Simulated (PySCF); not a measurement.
Gas-phase reaction: 6 CH₃Cl ⇌ 3 CH₂Cl₂ + C₃H₆ (cyclic) + 3 H₂

Energies from PySCF, thermal terms from the rigid-rotor harmonic-oscillator model, ideal gas at 1 bar. The comparison is the NASA 1993 polynomial table, which mixes measured and estimated data. † marks an energy on the PBE0/def2-TZVP geometry and frequencies; other levels use their own. 6-31G* has spherical d functions here. All species are closed-shell singlets. B3LYP is the form with VWN-RPA correlation. The harmonic model lacks anharmonicity and excited electronic states, which grow with temperature; levels with a mode under 35 cm⁻¹ are left out.

log10 K (1 bar standard state):

```
T (K)  table  B3LYP/def2-TZVP†  BLYP/def2-TZVP†  HF/6-31G*
-----  -----  ----------------  ---------------  ---------
500    -24.9             -27.7            -25.9      -36.2
600    -20.2             -22.5            -21.0      -29.6
1400    -6.1              -7.1             -6.4      -10.2
1800    -3.6              -4.4             -3.9       -6.9
2500    -1.1              -1.8             -1.4       -3.5
```
Ten kJ in ΔG° is worth 1.04 decades in K at 500 K and 0.21 at 2500 K.
